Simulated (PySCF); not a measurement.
Input file for PySCF: R-MP2/6-31G* on CH6BFSi (SMILES CB(F)[SiH3]), a point of a torsion scan.

```python
from pyscf import gto, scf, dft, mp
from pyscf.data.elements import chemcore

mol = gto.M(
    atom='''
    C     1.56547449    0.20600699   -0.15472631
    B     0.24441547   -0.32048962    0.53533454
    F     0.42600582   -1.02654294    1.64568920
    Si   -1.59670741   -0.02730997   -0.13451858
    H     2.12866171   -0.63847933   -0.55560715
    H     2.22727519    0.68229026    0.56871748
    H     1.39500516    0.90190734   -0.97135279
    H    -2.64921932   -0.63920496    0.68446508
    H    -1.77763795   -0.55579456   -1.49495192
    H    -1.92795558    1.40273047   -0.22386678
    ''',
    basis='6-31g*',
    cart=True,
    charge=0, spin=0, verbose=3, max_memory=1800)
mf = scf.RHF(mol)
mf.conv_tol = 1e-8
mf.max_cycle = 100
mf.kernel()
if not mf.converged:
    mf = mf.newton().run(mf.mo_coeff, mf.mo_occ)
pt = mp.MP2(mf, frozen=chemcore(mol)).run()
```

The log:

```
converged SCF energy = -454.442036984738
E(RMP2) = -454.895809248271  E_corr = -0.453772263533464
E(SCS-RMP2) = -454.89423113849  E_corr = -0.45219415375242
```

The calculation finished and met its thresholds.

Cost: roughly 2.8 core-seconds.
